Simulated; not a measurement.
System: Sb (honeycomb bilayer).

The cell holds 4 atoms: 4 Sb. Its edges and angles: a = 4.010 Å, b = 4.010 Å, c = 37.400 Å, α = 90.0°, β = 90.0°, γ = 120.0°. Regions: layer 1 (Sb-hc), 2 atoms (2 Sb); layer 2 (Sb-hc), 2 atoms (2 Sb). Vacuum lies along c.

```
Sb
1.0
     4.01034    0.00000    0.00000
    -2.00517    3.47306    0.00000
     0.00000    0.00000   37.40000
Sb
4
Direct
  0.33333 0.66667 0.44871
  0.66667 0.33333 0.40477
  0.66667 0.33333 0.59523
  0.33333 0.66667 0.55129
```

The structure was relaxed with PBEsol-D3(BJ). In the band run's own cell and settings the largest force is 0.07 eV/Å. The runs that relaxed it are not among those shown. Spin-orbit coupling is left out unless a run names it.

Gaps computed with an electronic-structure code without a self-energy: PBEsol 0.71 eV and PBEsol+SOC 0.43 eV.

Q: What gap should G0W0 on PBEsol give (6×6×1 mesh, 768 empty bands, screening to 75 eV, PAW set soft_1 files)?

About 1.25 eV: on its mesh the run moves the gap from 0.71 eV by +0.54 eV. Spin-orbit coupling is not in that value; its −0.28 eV at the PBEsol level would bring it to about 0.97 eV. Bands and cutoff are finite, so the gap is not at the basis limit. The miss can reach some tenths of an eV and take either sign; the mesh is an error of its own. The mesh in the plane is coarse for a sheet; gap and any exciton binding can still move on denser ones. The many-body steps are scalar-relativistic: spin-orbit coupling is not in them.

Measured cost of this study's runs, whether or not they are used above (Sb, 4 atoms, k-mesh 6×6×1, cutoff 420 eV), all on 4 threads of Arm Neoverse V2, shared host:

| run | level | empty bands | screening cutoff | frequencies | wall time |
| --- | --- | --- | --- | --- | --- |
| SCF and bands | PBEsol | – | – | – | 7.5 s |
| G0W0 | PBEsol | 768 | 75 eV | contour deformation | 18 min |
| SCF and bands | PBEsol, spin-orbit | – | – | – | 27 s |

[Paths, hosts, dates, memory and timing lines, banners, echoed tables and standing remarks are left out of the program output.]

[Logs are printed without paths, hosts, clocks, repeated set-up lines and the standing remarks that a program may print on its own settings, such as how far it seeks lower states.]

[Runs of the session that timed out or met a known fault of the program may be left out.]

[Cells called generated may have been cut or substituted from an entry of the Crystallography Open Database or the Materials Project.]

[Hosts, paths, dates, database ids (printed as entryN), source tags and the programs' standing remarks are cut or masked in the printed files.]
